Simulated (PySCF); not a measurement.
Gas-phase reaction: 2 AlCl + 2 N + 2 Cl₂ + AlH₃.NH₃ = 3 AlCl₂NH₂

Energies from PySCF (xtb for GFN2), thermal terms from the rigid-rotor harmonic-oscillator model, ideal gas at 1 bar. † marks an energy on the PBE0/def2-TZVP geometry and frequencies; other levels use their own. MP2 freezes the core. Open shells (unrestricted): N (multiplicity 4); the rest are closed-shell singlets. GFN2 has no spin-polarisation term. Adducts (AlH₃.NH₃) have no counterpoise correction, and HF, PBE, BLYP, B3LYP and PBE0 lack dispersion. AlH₃.NH₃, AlCl₂NH₂: computed as isolated molecules; such fragments, hydroxides, amides, oligomers or adducts are transient or little studied in the gas. MP2 isn't extrapolated to the basis-set limit; its ΔH°(298 K) is -2269.3 kJ in def2-SVP and -2348.2 kJ in def2-TZVPP. The harmonic model lacks anharmonicity and excited electronic states, which grow with temperature; levels with a mode under 35 cm⁻¹ are left out.

```
level               ΔE electronic, kJ  ΔH°(298 K), kJ  ΔS°(298 K), J/K  ΔG°(1800 K), kJ
------------------  -----------------  --------------  ---------------  ---------------
BLYP/def2-TZVP†                 -2236           -2184             -510            -1284
GFN2-xTB                        -2944           -2893             -504            -2000
HF/def2-TZVP†                   -1830           -1779             -510             -878
MP2/def2-SVP†                   -2321           -2269             -510            -1368
PBE/def2-SVP                    -2341           -2291             -507            -1396
PBE/def2-TZVP†                  -2316           -2265             -510            -1364
ωB97M-V/def2-TZVP†              -2315           -2264             -510            -1363
```
ΔH° is lowest at GFN2-xTB and highest at HF/def2-TZVP†. No reference value is set beside these.
